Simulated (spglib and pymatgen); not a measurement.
Simulated powder pattern, Fe Kα, λ = 1.93735 Å (kinematic, ideal powder, no thermal factors, no anomalous dispersion; the 14 strongest lines at most, above 1 %, up to 2θ = 90°):

```
2θ (°)  I/Imax (%)
------  ----------
25.14           11
37.67          100
38.41           60
39.94           46
40.42           21
51.53           12
52.09           12
58.13           27
59.51           15
67.12           11
71.04           17
71.53           11
76.29           13
79.82           14
```

Problem. Pick the candidate that matches the pattern.
(A) Ba4Ho(CuO3)3, Pm-3n (No. 223), a = b = c = 8.1442 Å, α = β = γ = 90.00°
(B) Ba2La(CuO2)3, P4/mmm (No. 123), a = b = 3.9538 Å, c = 12.0517 Å, α = β = γ = 90.00°
(C) Ba4Gd(CuO3)3, Pm-3n (No. 223), a = b = c = 8.1975 Å, α = β = γ = 90.00°
(D) BaEr2CuO5, Pnma (No. 62), a = 12.1834 Å, b = 5.6719 Å, c = 7.1835 Å, α = β = γ = 90.00°

Solution. D, BaEr2CuO5, Pnma (No. 62), a = 12.1834 Å, b = 5.6719 Å, c = 7.1835 Å, α = β = γ = 90.00°

Other candidates: Ba2La(CuO2)3, DFT-relaxed, Materials Project mp-1228413; Ba4Gd(CuO3)3, DFT-relaxed, Materials Project mp-1214933; Ba4Ho(CuO3)3, DFT-relaxed, Materials Project mp-1214501.

Coordinates from mp-505808 of the Materials Project (computed, not measured). Analysis: spglib and pymatgen, 0.01 Å.
